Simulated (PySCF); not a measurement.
Gas-phase reaction: 2 NH3 + 2 N2 = 3 N2H2

Energies from PySCF, thermal terms from the rigid-rotor harmonic-oscillator model, ideal gas at 1 bar. The comparison is the NASA 1993 polynomial table, which mixes measured and estimated data. † marks an energy on the PBE0/def2-TZVP geometry and frequencies; other levels use their own. CCSD(T) freezes the core. 6-31G* has spherical d functions here. All species are closed-shell singlets. B3LYP is the form with VWN-RPA correlation. CCSD(T) isn't extrapolated to the basis-set limit; its ΔH°(298 K) is 673.0 kJ in def2-SVP and 693.4 kJ in def2-TZVPP. The harmonic model lacks anharmonicity and excited electronic states, which grow with temperature; levels with a mode under 35 cm⁻¹ are left out. The table's entry may be an old estimate for N2H2 (not checked at source).

```csv
level,"ΔH°(298 K), kJ",minus table,"ΔG°(1600 K), kJ"
table,727.5,-,920.5
B3LYP/6-31G*,615.2,-112.3,810.1
B3LYP/def2-TZVP†,660.6,-66.9,857.4
BLYP/def2-TZVP†,645.3,-82.2,842.2
CCSD(T)/def2-SVP†,673.0,-54.5,869.8
PBE0/def2-QZVP†,646.7,-80.8,843.5
PBE0/def2-SVP†,608.0,-119.5,804.9
PBE0/def2-TZVP,643.3,-84.2,840.2
r2SCAN/def2-TZVP†,658.8,-68.7,855.6
LDA/def2-TZVP†,576.1,-151.4,772.9
ωB97X-V/def2-TZVP†,661.7,-65.8,858.6
```
